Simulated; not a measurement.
## 1T-PdSeTe monolayer in a perpendicular field

Aim: how the 1T-PdSeTe monolayer screens a field along its normal, and what the field does to its bands. A positive field points along +c.

Program: an electronic-structure code. Level of theory: plane-wave DFT, PBE-D3(BJ), built-in PAW (set soft_1); PAW set soft_1. Results are calculated unless marked as measured.

### 1. Set-up

The cell holds 3 atoms: 1 Te, 1 Pd and 1 Se. Its edges and angles: a = 3.880 Å, b = 3.880 Å, c = 35.961 Å, α = 90.0°, β = 90.0°, γ = 120.0°. Vacuum lies along c.

### 2. Relaxation

The starting cell is a guess, so the in-plane lattice and the atoms are relaxed first, with the slab cut off from its images along the normal.

input.yaml reads:

```yaml
crystal:
  lattice:
    - [3.88, 0.0, 0.0]
    - [-1.94, 3.3601785667, 0.0]
    - [0.0, 0.0, 35.9605597243]
  atoms:
    - { symbol: Te, position: [0.6666666667, 0.3333333333, 0.4657880781] }
    - { symbol: Pd, position: [0.0, 0.0, 0.5052098081] }
    - { symbol: Se, position: [0.3333333333, 0.6666666667, 0.5342119219] }
  periodic: [true, true, false]
kpoints:
  mp_grid: { grid: [12, 12, 1] }
hamiltonian:
  xc: pbe
  dispersion: d3bj
  pseudopotentials: { kind: paw, paw: { folder: soft_1 } }
scf:
  occupations: { method: fermi_dirac, width: 0.05 }
  convergence: { dr2_threshold: 1.0e-09 }
relax:
  f_tol: 0.004
  max_steps: 90
  cell: {}
output:
  write_potential: true
  write_density: true
  volumetric_format: npy
```

Command:

```
$ dft run input.yaml --threads 2 --pin off --max-ram 3072MiB --backend cpu --events-out ev --progress --plain --runs-dir out
```

Numbers of over 12 decimals in the logs are rounded to 6 here.

The log of the run:

```text
Warning: relax.cell: scf.convergence.dr2_threshold = 1e-9 eV is looser than the 1.93217363901e-10 eV advised for a relaxation that steers and ends on the stress (1e-10 eV for each atom of the cell: 3, times the square of relax.cell.stress_2d_tol = 0.05 N/m over 12.5 Å (the atoms' height at the walk's start and 5 Å past either face), 4.013e-2 GPa, over a crystal's default 0.05). What an SCF threshold leaves in a stress goes as its square root, and in the free energy as the threshold itself, and one threshold admits the most on a small cell: [figures from the program's tests cut] Set scf.convergence.dr2_threshold to 1.93217363901e-10 eV or tighter. [rest of the remark cut]
Engine: dft, aarch64-unknown-linux-gnu
Pseudopotentials: kind: paw
Pseudopotential: Te, paw, valence charge 16, recommended cutoff 420 eV (normal), soft_1/Te.paw
Pseudopotential: Pd, paw, valence charge 18, recommended cutoff 420 eV (normal), soft_1/Pd.paw
Pseudopotential: Se, paw, valence charge 16, recommended cutoff 420 eV (normal), soft_1/Se.paw
Functional definition: PBE
  parameter kappa = 0.804
  parameter beta = 0.066725
  exchange = pbe_x(kappa = kappa, mu = beta*pi^2/3)
  correlation = pbe_c(beta = beta)
Crystal: 3 atoms, lattice volume = 468.836 Å³
Basis set: ecut = 420 eV, 9289 PW (Γ), exchange–correlation on 54×54×486 points (8 copies of the dense FFT grid, shifted against one another)
Bands: 30, of which v1, the nominal top of the filled ones, is band 25 counted from 1 (24 counted from 0)
Symmetry: 6 space group operations
Space group: P3m1 (ITA 156), of the structure as read, at distance tolerance 7.8e-5 Å
k-points: 19 of 144 (time reversal used)
Non-local potential: Te, projectors of the file, l = 0: 2, l = 1: 2, l = 2: 2, l = 3: 1
Non-local potential: Pd, projectors of the file, l = 0: 2, l = 1: 2, l = 2: 2, l = 3: 1
Non-local potential: Se, projectors of the file, l = 0: 2, l = 1: 2, l = 2: 3, l = 3: 1
PAW form: soft (Blöchl's): semilocal exchange-correlation on the pseudo side does not see the compensation charge
PAW one-centre angular grid: Te, 590 points (default); XC on 64 Gauss nodes
PAW one-centre angular grid: Pd, 590 points (default); XC on 64 Gauss nodes
PAW one-centre angular grid: Se, 590 points (default); XC on 64 Gauss nodes
Initial density: superposition of atomic densities (neutral atoms: chi_scale 0, normalization atom)
Initial wavefunctions: pseudopotential atomic-orbital guess
Functional: x = pbe(κ = 0.804, μ = 0.219515), c = pbe(β = 0.066725)
SCF iter   1: F=—  HF=-19427.215701 eV  |F-HF|=—  |Δ(HF+E_count)|=         —  Δρ=6.06e-2  dr2=2.58e1  ethr=3.10e-3  ⟨swp⟩=16.7  Hψ=4239  notcnv=0
preconditioner: auto → Resta (q_TF=auto, 1.879 Å⁻¹)  ε∞=1.9  [insulator: Δε(μ)=0.865 eV  Ē_g=8.399 eV  σ=0.050 eV  W_gap=1.00  n_scr=38 (ndim 8)  ℏωp=8.0 eV  f_vac=0.818  D(μ)=0.00/eV (n_scr^D=0)  ε∞_Penn≈1.9  vacuum switching on, ρ_ref=5.1e-3 e/Å³]
SCF iter   2: F=—  HF=-19429.784588 eV  |F-HF|=—  |Δ(HF+E_count)|=    2.57e0  Δρ=6.47e-2  dr2=2.90e1  ethr=3.10e-3  ⟨swp⟩=7.9  Hψ=2129  notcnv=0  defer=3
preconditioner: auto → LDOS  [insulator: Δε(μ)=0.146 eV  Ē_g=10.598 eV  σ=0.050 eV  W_gap=0.62  n_scr=38 (ndim 8)  ℏωp=8.0 eV  f_vac=0.821  D(μ)=1.14/eV (n_scr^D=6)  ε∞_Penn≈1.6  β→1.0]
SCF iter   3: F=—  HF=-19423.632705 eV  |F-HF|=—  |Δ(HF+E_count)|=    6.15e0  Δρ=1.14e-2  dr2=1.27e0  ethr=3.10e-3  ⟨swp⟩=5.8  Hψ=1819  notcnv=0
SCF iter   4: F=—  HF=-19423.477896 eV  |F-HF|=—  |Δ(HF+E_count)|=   1.55e-1  Δρ=3.74e-3  dr2=3.04e-1  ethr=2.54e-3  ⟨swp⟩=4.5  Hψ=1227  notcnv=0  defer=1
SCF iter   5: F=—  HF=-19423.448638 eV  |F-HF|=—  |Δ(HF+E_count)|=   2.93e-2  Δρ=1.32e-3  dr2=1.53e-2  ethr=6.08e-4  ⟨swp⟩=4.7  Hψ=1171  notcnv=0  defer=1
SCF iter   6: F=—  HF=-19423.446164 eV  |F-HF|=—  |Δ(HF+E_count)|=   2.47e-3  Δρ=5.04e-4  dr2=1.89e-3  ethr=3.05e-5  ⟨swp⟩=3.1  Hψ=1020  notcnv=0  defer=1
SCF iter   7: F=—  HF=-19423.445932 eV  |F-HF|=—  |Δ(HF+E_count)|=   2.32e-4  Δρ=1.34e-4  dr2=1.46e-4  ethr=3.77e-6  ⟨swp⟩=2.9  Hψ=890  notcnv=0  defer=1
SCF iter   8: F=—  HF=-19423.445915 eV  |F-HF|=—  |Δ(HF+E_count)|=   1.72e-5  Δρ=1.78e-5  dr2=4.13e-6  ethr=2.91e-7  ⟨swp⟩=3.2  Hψ=1091  notcnv=0  defer=1
SCF iter   9: F=—  HF=-19423.446033 eV  |F-HF|=—  |Δ(HF+E_count)|=   1.18e-4  Δρ=1.33e-5  dr2=1.14e-6  ethr=8.26e-9  ⟨swp⟩=3.2  Hψ=1225  notcnv=0  defer=1
SCF iter  10: F=—  HF=-19423.446033 eV  |F-HF|=—  |Δ(HF+E_count)|=   9.11e-9  Δρ=2.44e-6  dr2=4.18e-8  ethr=2.28e-9  ⟨swp⟩=3.4  Hψ=1118  notcnv=0  defer=1
SCF iter  11: F=—  HF=-19423.446033 eV  |F-HF|=—  |Δ(HF+E_count)|=   2.41e-8  Δρ=8.77e-7  dr2=4.95e-9  ethr=8.36e-11  ⟨swp⟩=3.1  Hψ=1167  notcnv=0  defer=1
SCF iter  12: F=-19423.446033 eV  HF=-19423.446033 eV  |F-HF|=2.26e-9  |Δ(HF+E_count)|=   4.26e-9  Δρ=2.38e-7  dr2=5.69e-10  ethr=2.00e-12  ⟨swp⟩=12.7  Hψ=4392  notcnv=0
SCF 1 converged in 12 iterations: F = -19423.446033 eV  dr2 = 5.69e-10
  greatest PAW one-centre occupation: 1.000 electrons in one spin orbital (limit 2), on the Se atom at site 2 (counted from 0), in its partial waves of l = 2
relax step   1: F+E_penalty+E_count = -19423.44603334 eV  Δ(F+E_penalty+E_count) = +0.000e0 eV  max|allowed force component| = 1.753e0 eV/Å  Δτ_max = 0.0000 Å  P = +2.225 N/m  Ω = 468.836 Å³  fix = [c, alpha, beta]  reactions: c +0.000 N/m  (12 SCF iters, accepted)
Crystal: 3 atoms, lattice volume = 466.768 Å³
Basis set: ecut = 420 eV, 9193 PW (Γ), exchange–correlation on 54×54×486 points (8 copies of the dense FFT grid, shifted against one another)
Initial density: handed on by an earlier stage of this run
Initial wavefunctions: those handed on with the density
iter 1 solved again at ethr=1.60e-4 eV; its pass at ethr=3.10e-3 eV (dr2=7.99e-2 eV) is discarded
SCF iter   1: F=—  HF=-19423.641487 eV  |F-HF|=—  |Δ(HF+E_count)|=         —  Δρ=5.69e-3  dr2=7.97e-2  ethr=1.60e-4  ⟨swp⟩=2.4  Hψ=3956  notcnv=0
preconditioner: auto → Resta (q_TF=auto, 1.880 Å⁻¹)  ε∞=1.9  [insulator: Δε(μ)=0.430 eV  Ē_g=8.441 eV  σ=0.050 eV  W_gap=0.97  n_scr=26 (ndim 8)  ℏωp=8.1 eV  f_vac=0.811  D(μ)=0.06/eV (n_scr^D=0)  ε∞_Penn≈1.9  vacuum switching on, ρ_ref=5.2e-3 e/Å³]
SCF iter   2: F=—  HF=-19423.633506 eV  |F-HF|=—  |Δ(HF+E_count)|=   7.98e-3  Δρ=3.21e-3  dr2=1.13e-1  ethr=1.59e-4  ⟨swp⟩=4.0  Hψ=1161  notcnv=0
preconditioner: auto → LDOS  [insulator: Δε(μ)=0.364 eV  Ē_g=8.446 eV  σ=0.050 eV  W_gap=0.94  n_scr=26 (ndim 8)  ℏωp=8.1 eV  f_vac=0.812  D(μ)=0.11/eV (n_scr^D=2)  ε∞_Penn≈1.9  β→1.0]
SCF iter   3: F=—  HF=-19423.629530 eV  |F-HF|=—  |Δ(HF+E_count)|=   3.98e-3  Δρ=1.34e-3  dr2=3.52e-2  ethr=1.59e-4  ⟨swp⟩=3.6  Hψ=880  notcnv=0  defer=1
[...]
SCF iter   3: F=—  HF=-19423.645660 eV  |F-HF|=—  |Δ(HF+E_count)|=   9.94e-4  Δρ=2.92e-4  dr2=1.81e-4  ethr=8.58e-6  ⟨swp⟩=2.3  Hψ=792  notcnv=0
SCF iter   4: F=—  HF=-19423.645754 eV  |F-HF|=—  |Δ(HF+E_count)|=   9.39e-5  Δρ=1.56e-4  dr2=1.40e-3  ethr=3.61e-7  ⟨swp⟩=4.1  Hψ=1384  notcnv=0
SCF iter   5: F=—  HF=-19423.645668 eV  |F-HF|=—  |Δ(HF+E_count)|=   8.54e-5  Δρ=5.89e-5  dr2=6.10e-5  ethr=3.61e-7  ⟨swp⟩=2.3  Hψ=757  notcnv=0
SCF iter   6: F=—  HF=-19423.645662 eV  |F-HF|=—  |Δ(HF+E_count)|=   5.71e-6  Δρ=1.18e-5  dr2=7.53e-7  ethr=1.22e-7  ⟨swp⟩=1.9  Hψ=726  notcnv=0
SCF iter   7: F=—  HF=-19423.645772 eV  |F-HF|=—  |Δ(HF+E_count)|=   1.09e-4  Δρ=4.14e-6  dr2=1.06e-7  ethr=1.51e-9  ⟨swp⟩=3.5  Hψ=1107  notcnv=0
SCF iter   8: F=—  HF=-19423.645772 eV  |F-HF|=—  |Δ(HF+E_count)|=   2.73e-8  Δρ=6.12e-7  dr2=2.11e-9  ethr=2.11e-10  ⟨swp⟩=3.3  Hψ=1051  notcnv=0
SCF iter   9: F=-19423.645772 eV  HF=-19423.645772 eV  |F-HF|=6.55e-10  |Δ(HF+E_count)|=   5.03e-9  Δρ=2.12e-7  dr2=1.95e-10  ethr=2.00e-12  ⟨swp⟩=12.3  Hψ=4341  notcnv=0
SCF 3 converged in 9 iterations: F = -19423.645772 eV  dr2 = 1.95e-10
relax step   3: F+E_penalty+E_count = -19423.64577184 eV  Δ(F+E_penalty+E_count) = -1.880e-2 eV  max|allowed force component| = 9.350e-2 eV/Å  Δτ_max = 0.0295 Å  P = -0.403 N/m  Ω = 462.358 Å³  energy of the carried Pulay correction = +2.188e-4 eV  fix = [c, alpha, beta]  reactions: c -0.000 N/m  (9 SCF iters, accepted)
[...]
relax step   4: F+E_penalty+E_count = -19423.64785501 eV  Δ(F+E_penalty+E_count) = -2.083e-3 eV  max|allowed force component| = 2.530e-2 eV/Å  Δτ_max = 0.0078 Å  P = -0.096 N/m  Ω = 458.862 Å³  energy of the carried Pulay correction = +3.382e-4 eV  fix = [c, alpha, beta]  reactions: c -0.000 N/m  (8 SCF iters, accepted)
[...]
relax step   5: F+E_penalty+E_count = -19423.64824578 eV  Δ(F+E_penalty+E_count) = -3.908e-4 eV  max|allowed force component| = 7.502e-3 eV/Å  Δτ_max = 0.0073 Å  P = -0.000 N/m  Ω = 456.857 Å³  energy of the carried Pulay correction = +4.070e-4 eV  fix = [c, alpha, beta]  reactions: c -0.000 N/m  (7 SCF iters, accepted)
[...]
relax step   6: F+E_penalty+E_count = -19423.64825695 eV  Δ(F+E_penalty+E_count) = -1.117e-5 eV  max|allowed force component| = 1.470e-3 eV/Å  Δτ_max = 0.0011 Å  P = -0.000 N/m  Ω = 456.687 Å³  energy of the carried Pulay correction = +4.129e-4 eV  fix = [c, alpha, beta]  reactions: c -0.000 N/m  (6 SCF iters, accepted)
Initial wavefunctions: pseudopotential atomic-orbital guess (no wavefunctions were taken with the density)
iter 1 solved again at ethr=4.41e-7 eV; its pass at ethr=3.10e-3 eV (dr2=2.21e-4 eV) is discarded
SCF iter   1: F=—  HF=-19423.647750 eV  |F-HF|=—  |Δ(HF+E_count)|=         —  Δρ=1.75e-5  dr2=3.19e-7  ethr=4.41e-7  ⟨swp⟩=5.9  Hψ=6653  notcnv=0
eigensolver tolerance schedule: the retry pair's looser diagonalisation over-reported the residual by 690.91 of it (diagonalisation noise at 0.11 of the residual, at the tolerance the schedule requests for it); recorded, not acted on — ethr = c·dr2/N_el stays at c = 1.0e-1
preconditioner: auto → LDOS  [insulator: Δε(μ)=0.375 eV  Ē_g=8.596 eV  σ=0.050 eV  W_gap=0.94  n_scr=20 (ndim 8)  ℏωp=8.2 eV  f_vac=0.813  D(μ)=0.09/eV (n_scr^D=2)  ε∞_Penn≈1.9  β→1.0]
SCF iter   2: F=—  HF=-19423.647856 eV  |F-HF|=—  |Δ(HF+E_count)|=   1.06e-4  Δρ=7.15e-6  dr2=2.31e-7  ethr=6.38e-10  ⟨swp⟩=4.7  Hψ=1690  notcnv=0
SCF iter   3: F=—  HF=-19423.647856 eV  |F-HF|=—  |Δ(HF+E_count)|=   8.13e-8  Δρ=2.63e-6  dr2=3.95e-8  ethr=4.63e-10  ⟨swp⟩=2.8  Hψ=1139  notcnv=0
SCF iter   4: F=—  HF=-19423.647856 eV  |F-HF|=—  |Δ(HF+E_count)|=   1.38e-9  Δρ=4.76e-7  dr2=1.27e-9  ethr=7.89e-11  ⟨swp⟩=3.9  Hψ=1384  notcnv=0
iter 5 met the thresholds in force, and the SCF goes on: an eigenvalue changes by 1.76 meV, over its tolerance of 1.11 meV (output.eigenvalues, Limitations)
SCF iter   5: F=-19423.647856 eV  HF=-19423.647856 eV  |F-HF|=2.91e-11  |Δ(HF+E_count)|=  1.93e-10  Δρ=2.09e-7  dr2=6.86e-10  ethr=2.00e-12  ⟨swp⟩=19.3  Hψ=4800  notcnv=0
SCF iter   6: F=-19423.647856 eV  HF=-19423.647856 eV  |F-HF|=7.28e-11  |Δ(HF+E_count)|=  5.68e-10  Δρ=6.84e-8  dr2=1.77e-11  ethr=1.37e-12  ⟨swp⟩=8.9  Hψ=3584  notcnv=0
SCF 7 converged in 6 iterations: F = -19423.647856 eV  dr2 = 1.77e-11
relax step   7: F+E_penalty+E_count = -19423.64785594 eV  Δ(F+E_penalty+E_count) = +4.010e-4 eV  max|allowed force component| = 1.405e-3 eV/Å  Δτ_max = 0.0000 Å  P = +0.000 N/m  Ω = 456.687 Å³  fix = [c, alpha, beta]  reactions: c +0.000 N/m  stress off target by 3.10e-4 N/m on what of the cell is left free  SCF on the basis re-selected at this cell (its energy is not comparable with the rows above)  (6 SCF iters)
basis re-selected at this cell: Δ(F+E_penalty+E_count) = +4.010e-4 eV, ΔP = +0.000 N/m vs the last step (what re-selecting the basis moved, of the pressure what is left beyond the Pulay correction that the steps carried, after the strain that the cell walked since its last selection, with what the two solves' SCF thresholds leave and, on support functions, any second-order correction that the steps lacked; it is no m [...]
SCF converged after 6 iterations
an eigenvalue changed by more than its tolerance at an iteration that met the thresholds in force, so the SCF went on 1 time: the last check found none over its tolerance
Free energy (F): -19423.647856 eV
Harris-Foulkes:  -19423.647856 eV  (|F-HF|=7.28e-11)
Internal energy: -19423.646558 eV  (E = F + TS)
E sigma→0 (E₀):  -19423.647207 eV
Entropy (-TS):   -0.001298 eV (-0.433 meV/atom)
Fermi energy:    -4.804890 eV
--- Per-component energies (eV) ---
  E_band       = -1677.072071
  E_kinetic    = 729.171270
  E_local      = -142223.379695  (includes V_loc(G=0)·N_el)
  E_nonlocal   = 81.193721
  E_hartree    = 70555.986854
  E_xc         = -345.580396
  E_vxc        = -366.792241  (∫ρ·V_xc dr)
  E_paw        = -10611.217040  (= ΣΔE_a)
  E_vpaw       = -1009.238571  (= ΣTr[D̂ρ^β])
  E_aug_tail   = -0.000061  (compensation charges beyond the density's cutoff)
  E_ewald      = 62391.102899
  E_disp       = -0.924109  (pairwise vdW)
  E_smearing   = -0.001298  (= −TS)
  E_closure    = 0.000000  (closes the sum)
  Σ components = -19423.647856   (vs F -19423.647856, Δ=0.00e0)
--- Forces (eV/Å), atoms counted from 1 ---
  atom   1  Te     0.00000000     0.00000000    -0.00065003
  atom   2  Pd    -0.00000000    -0.00000000     0.00140529
  atom   3  Se    -0.00000000    -0.00000000    -0.00075411
  max |Σ_I F_I| component: 1.16e-6 eV/Å
--- 2D stress c σ (N/m, compression-positive) ---
        0.000310      -0.000000      -0.000000
       -0.000000       0.000310       0.000000
       -0.000000       0.000000       0.000000
  P = ½ c Tr σ = 0.0003 N/m
--- Band table (eV; the first three rows and the last of 19) ---
  k-point 0: bands = [... 21 lower, -6.9209, -5.7364, -4.9560, -4.9560, -2.9540, -2.9540, -1.1201, -0.2745, ... 1 higher]
  k-point 1: bands = [... 21 lower, -6.9838, -5.6574, -5.2247, -5.0228, -3.4206, -3.0449, -0.9638, -0.1273, ... 1 higher]
  k-point 2: bands = [... 21 lower, -7.2083, -5.8529, -5.3580, -5.2542, -4.2668, -3.2072, -0.6248, 0.1920, ... 1 higher]
  k-point 18: bands = [... 21 lower, -8.1288, -7.3943, -6.8454, -6.7015, -4.5698, -3.8791, 0.5275, 1.6008, ... 1 higher]
  the weakly bound empty levels are not read free of the cell's end (no_gap_told)
--- Relaxed structure (6 steps of the walk, 6 accepted, 1 SCFs on fresh bases) ---
  F+E_penalty+E_count = -19423.64785594 eV   max|allowed force component| = 1.405e-3 eV/Å   (the final SCF, on the basis selected at the relaxed cell)
  cell:  # Å, volume = 456.6866 Å³
    - [3.829399, 0.0, 0]
    - [-1.914699, 3.316357, 0]
    - [0, 0, 35.9605597243]
  atoms:
    - { symbol: Te, position: [0.666667, 0.333333, 0.463006] }
    - { symbol: Pd, position: [0, 0, 0.503115] }
    - { symbol: Se, position: [0.333333, 0.666667, 0.539089] }
```

Run time: 1.8 min. Hardware: 2 threads of Arm Neoverse V1, shared host; peak memory 0.73 GiB; 3.5 min of CPU time.

The steps of the relaxation:

```csv
step,energy less that of the first step (eV),largest force component (eV/Å),volume (Å³)
1,0.0000,1.7526,468.84
2,-0.1809,0.3798,466.77
3,-0.1997,0.0935,462.36
4,-0.2018,0.0253,458.86
5,-0.2022,0.0075,456.86
6,-0.2022,0.0015,456.69
7*,-0.2018,0.0014,456.69
```

Relaxation steps marked * repeat the geometry before them on a plane-wave basis chosen anew for their cell, so energy and pressure can jump there.

Forces are held to the 6 operations that the run works with; a distortion that breaks them can't arise in this run.

```csv
cell as run,before,after,change
a (Å),3.880,3.829,-1.3 %
b (Å),3.880,3.829,-1.3 %
```

The atoms that moved most (Å, along periodic axes as changes of fractional coordinates times the final cell, across vacuum about the mean position):

```csv
atom,dx,dy,dz,length
Se3,0.000,0.000,0.175,0.175
Te1,0.000,0.000,-0.100,0.100
Pd2,0.000,0.000,-0.075,0.075
```

Final coordinates:

```xyz
3
Lattice="3.8294 0.0000 0.0000 -1.9147 3.3164 0.0000 0.0000 0.0000 35.9606" Properties=species:S:1:pos:R:3
Te    1.9147    1.1055   16.6500
Pd    0.0000    0.0000   18.0923
Se    0.0000    2.2109   19.3859
```

Numbers from this step:

- energy at zero smearing: -19423.6472 eV

The lattice constant a goes from 3.880 to 3.829 Å.

[end of part 1 of 2]

[Logs are printed without paths, hosts, clocks, repeated set-up lines and the standing remarks that a program may print on its own settings, such as how far it seeks lower states.]

[Hosts, paths, dates, database ids (printed as entryN), source tags and the programs' standing remarks are cut or masked in the printed files.]

[Maps of the electrostatic potential energy from the program leave out the sawtooth potential of an applied field or a dipole correction, so their vacuum need not be flat; planar profiles and work functions include it.]
